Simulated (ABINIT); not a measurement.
# MgTlF3 (Amm2): G0W0 with ABINIT, start to end, part 2 of 3

Aim: the G0W0 gap of MgTlF3 (Amm2) on LDA, step by step.

ABINIT 10.8.3; LDA and many-body steps on it, plane waves. Known limits of the many-body steps: not at the basis limit; no spin-orbit coupling; coarse k mesh.

So far. Step 2 (Ground state): The gap is indirect, with the least direct gap 0.012 eV higher.

## Step 3: Bands along the symmetry lines

Level of this step: DFT, LDA, plane waves, norm-conserving pseudopotentials (ABINIT).

Levels along a band path, at the cheap level, show where the edges lie and whether the meshes to come will hold them.

run.abi

```
acell 3*1.0 Angstrom
rprim 
  4.077044878800 0.000000000000 0.000000000000
  0.000000000000 2.883305162700 2.881543206600
  0.000000000000 -2.883305162700 2.881543206600
ntypat 3
znucl 12 81 9
natom 5
typat 1 2 3 3 3
xred 
  0.000000000000 0.499222060000 0.499222060000
  0.500000000000 0.997749980000 0.997749980000
  0.500000000000 0.497407680000 0.497407680000
  0.000000000000 0.998264970000 0.497364630000
  0.000000000000 0.497364630000 0.998264970000
pp_dirpath "pseudos"
pseudos "Mg.upf, Tl.upf, F.upf"
ecut 38
iscf -2
irdden 1
kptopt 0
nkpt 92
kpt 
  0.00000000 0.00000000 0.00000000
  0.00000000 0.06250000 -0.06250000
  0.00000000 0.12500000 -0.12500000
  0.00000000 0.18750000 -0.18750000
  0.00000000 0.25000000 -0.25000000
  0.00000000 0.31250000 -0.31250000
  0.00000000 0.37500000 -0.37500000
  0.00000000 0.43750000 -0.43750000
  0.00000000 0.50000000 -0.50000000
  0.00000000 0.50003818 -0.49996182
  0.00000000 0.50007636 -0.49992364
  0.00000000 0.50011454 -0.49988546
  0.00000000 0.50015272 -0.49984728
  0.00000000 0.50019091 -0.49980909
  0.00000000 0.50022909 -0.49977091
  0.00000000 0.50026727 -0.49973273
  0.00000000 0.50030545 -0.49969455
  0.00000000 0.49969455 0.49969455
  0.00000000 0.43723273 0.43723273
  0.00000000 0.37477091 0.37477091
  0.00000000 0.31230909 0.31230909
  0.00000000 0.24984728 0.24984728
  0.00000000 0.18738546 0.18738546
  0.00000000 0.12492364 0.12492364
  0.00000000 0.06246182 0.06246182
  0.00000000 0.00000000 0.00000000
  0.06250000 0.00000000 0.00000000
  0.12500000 0.00000000 0.00000000
  0.18750000 0.00000000 0.00000000
  0.25000000 0.00000000 0.00000000
  0.31250000 0.00000000 0.00000000
  0.37500000 0.00000000 0.00000000
  0.43750000 0.00000000 0.00000000
  0.50000000 0.00000000 0.00000000
  0.50000000 0.06246182 0.06246182
  0.50000000 0.12492364 0.12492364
  0.50000000 0.18738546 0.18738546
  0.50000000 0.24984728 0.24984728
  0.50000000 0.31230909 0.31230909
  0.50000000 0.37477091 0.37477091
  0.50000000 0.43723273 0.43723273
  0.50000000 0.49969455 0.49969455
  0.50000000 0.50030545 -0.49969455
  0.50000000 0.50026727 -0.49973273
  0.50000000 0.50022909 -0.49977091
  0.50000000 0.50019091 -0.49980909
  0.50000000 0.50015272 -0.49984728
  0.50000000 0.50011454 -0.49988546
  0.50000000 0.50007636 -0.49992364
  0.50000000 0.50003818 -0.49996182
  0.50000000 0.50000000 -0.50000000
  0.43750000 0.50000000 -0.50000000
  0.37500000 0.50000000 -0.50000000
  0.31250000 0.50000000 -0.50000000
  0.25000000 0.50000000 -0.50000000
  0.18750000 0.50000000 -0.50000000
  0.12500000 0.50000000 -0.50000000
  0.06250000 0.50000000 -0.50000000
  0.00000000 0.50000000 -0.50000000
  0.00000000 0.00000000 0.00000000
  0.00000000 0.06250000 0.00000000
  0.00000000 0.12500000 0.00000000
  0.00000000 0.18750000 0.00000000
  0.00000000 0.25000000 0.00000000
  0.00000000 0.31250000 0.00000000
  0.00000000 0.37500000 0.00000000
  0.00000000 0.43750000 0.00000000
  0.00000000 0.50000000 0.00000000
  0.06250000 0.50000000 0.00000000
  0.12500000 0.50000000 0.00000000
  0.18750000 0.50000000 0.00000000
  0.25000000 0.50000000 0.00000000
  0.31250000 0.50000000 0.00000000
  0.37500000 0.50000000 0.00000000
  0.43750000 0.50000000 0.00000000
  0.50000000 0.50000000 0.00000000
  0.50000000 0.43750000 0.00000000
  0.50000000 0.37500000 0.00000000
  0.50000000 0.31250000 0.00000000
  0.50000000 0.25000000 0.00000000
  0.50000000 0.18750000 0.00000000
  0.50000000 0.12500000 0.00000000
  0.50000000 0.06250000 0.00000000
  0.50000000 0.00000000 0.00000000
  0.50000000 0.06250000 -0.06250000
  0.50000000 0.12500000 -0.12500000
  0.50000000 0.18750000 -0.18750000
  0.50000000 0.25000000 -0.25000000
  0.50000000 0.31250000 -0.31250000
  0.50000000 0.37500000 -0.37500000
  0.50000000 0.43750000 -0.43750000
  0.50000000 0.50000000 -0.50000000
istwfk *1
nband 33
nbdbuf 2
tolwfr 1e-08
nstep 40
prtwf 0
prtvol 0
indata_prefix "in"
outdata_prefix "out"
tmpdata_prefix "tmp"
```

The run is started by

```bash
OMP_NUM_THREADS=1 mpirun -n 4 abinit run.abi > log
```

Numbers of over 12 decimals in the logs are rounded to 6 here.

Log:

```text
.Version 10.8.3 of ABINIT. v10.8.2 released Aug 2026.

 Symmetries : space group Am m 2 (# 38); Bravais oC (1-face-center ortho.)
[... echo of the input left out ...]
== DATASET  1 ==================================================================
-   mpi_nproc: 4, omp_nthreads: 1 (-1 if OMP is not activated)

--- !DatasetInfo
iteration_state: {dtset: 1, }
dimensions: {natom: 5, nkpt: 92, mband: 33, nsppol: 1, nspinor: 1, nspden: 1, mpw: 5146, }
cutoff_energies: {ecut:  38.0, pawecutdg:  -1.0, }
electrons: {nelect:   5.20000000E+01, charge:   0.00000000E+00, occopt:   1.00000000E+00, tsmear:   1.00000000E-02, }

 Real(R)+Recip(G) space primitive vectors, cartesian coordinates (Bohr,Bohr^-1):
 R(1)=  7.7044982  0.0000000  0.0000000  G(1)=  0.1297943  0.0000000  0.0000000
 R(2)=  0.0000000  5.4486571  5.4453275  G(2)=  0.0000000  0.0917657  0.0918218
 R(3)=  0.0000000 -5.4486571  5.4453275  G(3)=  0.0000000 -0.0917657  0.0918218
 Unit cell volume ucvol=  4.5718064E+02 bohr^3
 Angles (23,13,12)=  9.00350235E+01  9.00000000E+01  9.00000000E+01 degrees

 getcut: wavevector=  0.0000  0.0000  0.0000  ngfft=  45  45  45
         ecut(hartree)=     38.000   => boxcut(ratio)=   2.05803

--- Pseudopotential description ------------------------------------------------
- Mg Generated using ONCVPSP code by D. R. Hamann
- 12.00000  10.00000  180309                  znucl, zion, pspdat
12 -1012 1 -1 1510                            pspcod,pspxc,lmax,lloc,mmax
     nproj     2     2     0
  pspatm : epsatm=    9.23542517
         --- l  ekb(1:nproj) -->
             0    2.239033   -0.828749
             1   -6.545315   -2.523783
 pspatm: atomic psp has been read  and splines computed

- Tl Generated using ONCVPSP code by D. R. Hamann
- 81.00000  21.00000  180309                  znucl, zion, pspdat
12 -1012 2 -1 1936                            pspcod,pspxc,lmax,lloc,mmax
     nproj     2     2     2
  pspatm : epsatm=   25.97486215
         --- l  ekb(1:nproj) -->
             0   16.650983    1.983293
[...]
pspatm: atomic psp has been read  and splines computed

- F Generated using ONCVPSP code by D. R. Hamann
-  9.00000   7.00000  201202                  znucl, zion, pspdat
12 -1012 2 -1 824                             pspcod,pspxc,lmax,lloc,mmax
     nproj     2     2     1
  pspatm : epsatm=    4.94580260
         --- l  ekb(1:nproj) -->
[...]
2   -2.364936
 pspatm: atomic psp has been read  and splines computed

--------------------------------------------------------------------------------

================================================================================
 prteigrs : about to open file out_EIG
 Non-SCF case, kpt    1 (  0.00000  0.00000  0.00000), residuals and eigenvalues=
  2.73E-09  1.32E-09  7.27E-09  6.91E-09  6.14E-09  6.70E-09  2.73E-09  4.78E-09
[...]
Non-SCF case, kpt   91 (  0.50000  0.43750 -0.43750), residuals and eigenvalues=
[...]
Non-SCF case, kpt   92 (  0.50000  0.50000 -0.50000), residuals and eigenvalues=
[...]
-2.0878E-02 -2.0864E-02  2.6631E-02  2.6649E-02  6.5032E-02  6.5049E-02
  6.5053E-02  6.8010E-02  3.9084E-01  3.9094E-01  3.9099E-01  5.1059E-01
[...]
--- !ResultsGS
iteration_state: {dtset: 1, }
comment   : Summary of ground state results
lattice_vectors:
- [  7.7044982,   0.0000000,   0.0000000, ]
- [  0.0000000,   5.4486571,   5.4453275, ]
- [  0.0000000,  -5.4486571,   5.4453275, ]
lattice_lengths: [   7.70450,    7.70321,    7.70321, ]
lattice_angles: [ 90.035,  90.000,  90.000, ] # degrees, (23, 13, 12)
lattice_volume:   4.5718064E+02
convergence: {deltae:  0.000E+00, res2:  0.000E+00, residm:  9.999E-09, diffor:  0.000E+00, }
etotal    :  -3.24855759E+02
entropy   :   0.00000000E+00
fermie    :   1.33081690E-01
cartesian_stress_tensor: null
pressure_GPa: null
xred      :
- [  0.0000E+00,   4.9922E-01,   4.9922E-01, Mg]
- [  5.0000E-01,   9.9775E-01,   9.9775E-01, Tl]
- [  5.0000E-01,   4.9741E-01,   4.9741E-01,  F]
- [  0.0000E+00,   9.9826E-01,   4.9736E-01,  F]
- [  0.0000E+00,   4.9736E-01,   9.9826E-01,  F]
cartesian_forces: null
force_length_stats: {min: null, max: null, mean: null, }

 Integrated electronic density in atomic spheres:
 ------------------------------------------------
 Atom  Sphere_radius  Integrated_density
[...]
================================================================================

 ----iterations are completed or convergence reached----

 Mean square residual over all n,k,spin=   46.445E-10; max=  99.989E-10
 reduced coordinates (array xred) for    5 atoms
[...]
0.000000000000      0.998264970000      0.497364630000
       0.000000000000      0.497364630000      0.998264970000

 cartesian coordinates (angstrom) at end:
    1      0.000000     0.000000     2.877060
    2      2.038522     0.000000     5.750119
    3      2.038522     0.000000     2.866603
    4      0.000000     1.444249     4.309721
    5      0.000000    -1.444249     4.309721
 length scales=  1.889726125908  1.889726125908  1.889726125908 bohr
              =  1.000000000000  1.000000000000  1.000000000000 angstroms
 prteigrs : about to open file out_EIG
 Eigenvalues (hartree) for nkpt=  92  k points:
 kpt#   1, nband= 33, wtk=  1.00000, kpt=  0.0000  0.0000  0.0000 (reduced coord)
[...]
kpt#   2, nband= 33, wtk=  1.00000, kpt=  0.0000  0.0625 -0.0625 (reduced coord)
[...]
kpt#   3, nband= 33, wtk=  1.00000, kpt=  0.0000  0.1250 -0.1250 (reduced coord)
[...]
kpt#  91, nband= 33, wtk=  1.00000, kpt=  0.5000  0.4375 -0.4375 (reduced coord)
[...]
0.57538
 kpt#  92, nband= 33, wtk=  1.00000, kpt=  0.5000  0.5000 -0.5000 (reduced coord)
[...]
-0.07235   -0.02088   -0.02088   -0.02086    0.02663    0.02665    0.06503    0.06505
   0.06505    0.06801    0.39084    0.39094    0.39099    0.51059    0.51063    0.51073
   0.57208

== END DATASET(S) ==============================================================
================================================================================

 -outvars: echo values of variables after computation  --------
            nband          33
             nkpt          92
          spgroup          38
 [... the other variables as echoed above ...]

 Calculation completed.
```

Run time: 2 min. Hardware: 4 MPI ranks of Arm Neoverse N1, shared host; peak memory 0.5 GiB; 8 min of CPU time.

Numbers from this step:

```
gap                        : 4.043 eV
k of the valence top       : 0.5, 0.5, 0
k of the conduction bottom : 0, 0.5, 0
least direct gap           : 4.055 eV
```

The gap is 4.043 eV, as in the run before at this level.

Electronic bands along the path, in eV, zero at the top of the highest filled band:

```
     point  band 23  band 24  band 25  band 26  band 27  band 28  band 29  band 30
         Γ    -2.44    -2.34    -2.33    -2.33     8.20     8.67     8.67     8.67
   halfway    -2.51    -2.47    -2.17    -0.58     5.79     6.59     8.14    10.20
         Y    -2.56    -2.56    -1.81     0.00     5.53     5.54     7.77     9.96
   halfway    -2.56    -2.56    -1.81     0.00     5.53     5.54     7.77     9.96
        F0    -2.56    -2.56    -1.81     0.00     5.53     5.54     7.77     9.96
jump to Δ0    -2.56    -2.56    -1.81     0.00     5.53     5.54     7.77     9.96
   halfway    -2.51    -2.47    -2.17    -0.58     5.79     6.59     8.14    10.20
         Γ    -2.44    -2.34    -2.33    -2.33     8.20     8.67     8.67     8.67
   halfway    -2.43    -2.30    -2.30    -1.14     5.84     8.36     8.36     9.45
         Z    -2.42    -2.22    -2.22    -0.01     4.04     8.07     8.07    10.56
   halfway    -2.16    -2.11    -2.03    -0.36     5.37     6.38     7.40    10.63
        B0    -1.85    -1.85    -1.85    -1.77     7.01     7.02     7.02    10.27
jump to G0    -1.85    -1.85    -1.85    -1.77     7.01     7.02     7.02    10.27
   halfway    -1.85    -1.85    -1.85    -1.77     7.01     7.02     7.02    10.27
         T    -1.85    -1.85    -1.85    -1.77     7.01     7.02     7.02    10.27
   halfway    -2.09    -2.09    -1.83    -0.81     6.15     6.16     7.32    10.10
         Y    -2.56    -2.56    -1.81     0.00     5.53     5.54     7.77     9.96
 jump to Γ    -2.44    -2.34    -2.33    -2.33     8.20     8.67     8.67     8.67
   halfway    -2.43    -2.30    -2.30    -1.14     5.84     8.36     8.36     9.45
         S    -2.42    -2.22    -2.22    -0.01     4.04     8.06     8.07    10.56
   halfway    -2.56    -2.38    -2.07    -0.02     4.75     6.56     7.92    10.47
         R    -2.56    -2.56    -1.81     0.00     5.53     5.53     7.77     9.96
   halfway    -2.56    -2.38    -2.07    -0.02     4.75     6.56     7.92    10.47
         Z    -2.42    -2.22    -2.22    -0.01     4.04     8.07     8.07    10.56
   halfway    -2.16    -2.10    -2.03    -0.36     5.37     6.38     7.40    10.63
         T    -1.85    -1.85    -1.85    -1.77     7.01     7.02     7.02    10.27
```

## Step 4: Empty states on the mesh, 2×2×2 mesh, 76 bands

The sums over transitions need many empty states on a uniform mesh; this step solves for them.

run.abi

```
acell 3*1.0 Angstrom
rprim 
  4.077044878800 0.000000000000 0.000000000000
  0.000000000000 2.883305162700 2.881543206600
  0.000000000000 -2.883305162700 2.881543206600
ntypat 3
znucl 12 81 9
natom 5
typat 1 2 3 3 3
xred 
  0.000000000000 0.499222060000 0.499222060000
  0.500000000000 0.997749980000 0.997749980000
  0.500000000000 0.497407680000 0.497407680000
  0.000000000000 0.998264970000 0.497364630000
  0.000000000000 0.497364630000 0.998264970000
pp_dirpath "pseudos"
pseudos "Mg.upf, Tl.upf, F.upf"
ecut 38
ngkpt 2 2 2
nshiftk 1
shiftk 0 0 0
kptopt 1
chksymbreak 0
iscf -2
irdden 1
istwfk *1
nband 76
nbdbuf 6
tolwfr 1e-09
nstep 60
prtvol 0
indata_prefix "in"
outdata_prefix "out"
tmpdata_prefix "tmp"
```

Log:

```text
.Version 10.8.3 of ABINIT. v10.8.2 released Aug 2026.

 Symmetries : space group Am m 2 (# 38); Bravais oC (1-face-center ortho.)
[... echo of the input left out ...]
== DATASET  1 ==================================================================
-   mpi_nproc: 4, omp_nthreads: 1 (-1 if OMP is not activated)

--- !DatasetInfo
iteration_state: {dtset: 1, }
dimensions: {natom: 5, nkpt: 6, mband: 76, nsppol: 1, nspinor: 1, nspden: 1, mpw: 5137, }
cutoff_energies: {ecut:  38.0, pawecutdg:  -1.0, }
electrons: {nelect:   5.20000000E+01, charge:   0.00000000E+00, occopt:   1.00000000E+00, tsmear:   1.00000000E-02, }

 Real(R)+Recip(G) space primitive vectors, cartesian coordinates (Bohr,Bohr^-1):
 R(1)=  7.7044982  0.0000000  0.0000000  G(1)=  0.1297943  0.0000000  0.0000000
 R(2)=  0.0000000  5.4486571  5.4453275  G(2)=  0.0000000  0.0917657  0.0918218
 R(3)=  0.0000000 -5.4486571  5.4453275  G(3)=  0.0000000 -0.0917657  0.0918218
 Unit cell volume ucvol=  4.5718064E+02 bohr^3
 Angles (23,13,12)=  9.00350235E+01  9.00000000E+01  9.00000000E+01 degrees

 getcut: wavevector=  0.0000  0.0000  0.0000  ngfft=  45  45  45
         ecut(hartree)=     38.000   => boxcut(ratio)=   2.05803

--- Pseudopotential description ------------------------------------------------
- Mg Generated using ONCVPSP code by D. R. Hamann
- 12.00000  10.00000  180309                  znucl, zion, pspdat
12 -1012 1 -1 1510                            pspcod,pspxc,lmax,lloc,mmax
     nproj     2     2     0
  pspatm : epsatm=    9.23542517
         --- l  ekb(1:nproj) -->
             0    2.239033   -0.828749
             1   -6.545315   -2.523783
 pspatm: atomic psp has been read  and splines computed

- Tl Generated using ONCVPSP code by D. R. Hamann
- 81.00000  21.00000  180309                  znucl, zion, pspdat
12 -1012 2 -1 1936                            pspcod,pspxc,lmax,lloc,mmax
     nproj     2     2     2
  pspatm : epsatm=   25.97486215
         --- l  ekb(1:nproj) -->
             0   16.650983    1.983293
[...]
pspatm: atomic psp has been read  and splines computed

- F Generated using ONCVPSP code by D. R. Hamann
-  9.00000   7.00000  201202                  znucl, zion, pspdat
12 -1012 2 -1 824                             pspcod,pspxc,lmax,lloc,mmax
     nproj     2     2     1
  pspatm : epsatm=    4.94580260
         --- l  ekb(1:nproj) -->
[...]
2   -2.364936
 pspatm: atomic psp has been read  and splines computed

--------------------------------------------------------------------------------

================================================================================
 prteigrs : about to open file out_EIG
 Non-SCF case, kpt    1 (  0.00000  0.00000  0.00000), residuals and eigenvalues=
  9.90E-10  9.14E-10  2.80E-10  4.14E-10  6.92E-10  1.23E-10  1.05E-10  1.38E-10
  2.77E-10  2.15E-10  4.38E-10  2.75E-10  2.10E-10  3.09E-10  2.86E-10  3.90E-10
  2.57E-10  3.98E-10  3.23E-10  1.01E-10  2.51E-10  4.63E-10  2.61E-10  3.83E-10
[...]
7.21E-09  2.33E-04  2.79E-04  3.90E-03
 -4.4213E+00 -2.5148E+00 -2.3989E+00 -2.3989E+00 -2.3989E+00 -1.3175E+00
 -1.3175E+00 -1.3175E+00 -6.5380E-01 -6.2875E-01 -6.2873E-01 -1.7528E-01
 -1.7527E-01 -1.7188E-01 -1.7188E-01 -1.7188E-01 -2.8481E-02 -2.8472E-02
[...]
1.5248E+00  1.5248E+00  1.5251E+00  1.5393E+00  1.5394E+00  1.5395E+00
  1.5438E+00  1.5476E+00  1.5556E+00  1.5557E+00  1.5948E+00  1.5948E+00
  1.5950E+00  1.7685E+00  1.7691E+00  1.7776E+00
 prteigrs : prtvol=0 or 1, do not print more k-points.

--- !ResultsGS
iteration_state: {dtset: 1, }
comment   : Summary of ground state results
lattice_vectors:
- [  7.7044982,   0.0000000,   0.0000000, ]
- [  0.0000000,   5.4486571,   5.4453275, ]
- [  0.0000000,  -5.4486571,   5.4453275, ]
lattice_lengths: [   7.70450,    7.70321,    7.70321, ]
lattice_angles: [ 90.035,  90.000,  90.000, ] # degrees, (23, 13, 12)
lattice_volume:   4.5718064E+02
convergence: {deltae:  0.000E+00, res2:  0.000E+00, residm:  9.903E-10, diffor:  0.000E+00, }
etotal    :  -3.24855759E+02
entropy   :   0.00000000E+00
fermie    :   1.33081690E-01
cartesian_stress_tensor: null
pressure_GPa: null
xred      :
- [  0.0000E+00,   4.9922E-01,   4.9922E-01, Mg]
- [  5.0000E-01,   9.9775E-01,   9.9775E-01, Tl]
- [  5.0000E-01,   4.9741E-01,   4.9741E-01,  F]
- [  0.0000E+00,   9.9826E-01,   4.9736E-01,  F]
- [  0.0000E+00,   4.9736E-01,   9.9826E-01,  F]
cartesian_forces: null
force_length_stats: {min: null, max: null, mean: null, }

 Integrated electronic density in atomic spheres:
 ------------------------------------------------
 Atom  Sphere_radius  Integrated_density
[...]
================================================================================

 ----iterations are completed or convergence reached----

 Mean square residual over all n,k,spin=   44.424E-11; max=  99.026E-11
 reduced coordinates (array xred) for    5 atoms
[...]
0.000000000000      0.998264970000      0.497364630000
       0.000000000000      0.497364630000      0.998264970000

 cartesian coordinates (angstrom) at end:
    1      0.000000     0.000000     2.877060
[...]
5      0.000000    -1.444249     4.309721
 length scales=  1.889726125908  1.889726125908  1.889726125908 bohr
              =  1.000000000000  1.000000000000  1.000000000000 angstroms
 prteigrs : about to open file out_EIG
 Eigenvalues (hartree) for nkpt=   6  k points:
 kpt#   1, nband= 76, wtk=  0.12500, kpt=  0.0000  0.0000  0.0000 (reduced coord)
[...]
1.39956    1.43230    1.43231    1.43262    1.52481    1.52481    1.52508    1.53930
   1.53941    1.53954    1.54376    1.54756    1.55561    1.55568    1.59475    1.59484
   1.59499    1.76852    1.76909    1.77765
 prteigrs : prtvol=0 or 1, do not print more k-points.

== END DATASET(S) ==============================================================
================================================================================

 -outvars: echo values of variables after computation  --------
            nband          76
             nkpt           6
          spgroup          38
 [... the other variables as echoed above ...]

 Calculation completed.
```

Run time: 35 s. Hardware: 4 MPI ranks; peak memory 0.3 GiB.

This step gave:

```
gap                                                           : 4.043 eV
k of the valence top                                          : 0.5, 0.5, 0
k of the conduction bottom                                    : 0, 0.5, 0
least direct gap                                              : 4.055 eV
k points computed                                             : 6
lowest point of the top converged band, above the valence top : 38.71 eV
```

On this mesh the gap is 4.043 eV.

(Part 2 of 3 ends here.)

[Paths, hosts, dates, memory and timing lines, banners, echoed tables and standing remarks are left out of the program output.]

[Logs are printed without paths, hosts, clocks, repeated set-up lines and the standing remarks that a program may print on its own settings, such as how far it seeks lower states.]

[Runs of the session that timed out or met a known fault of the program may be left out.]

[Hosts, paths, dates, database ids (printed as entryN), source tags and the programs' standing remarks are cut or masked in the printed files.]

[G0W0 gaps are taken among the corrected bands and points alone; a level outside them can change the order at an edge.]

[Where the unnamed code stands beside ABINIT at settings called matched, ABINIT's density can come from a denser mesh and the files from another edition; pairs whose starting gaps differed by over 0.03 eV were left out, so agreement reads better than it is.]
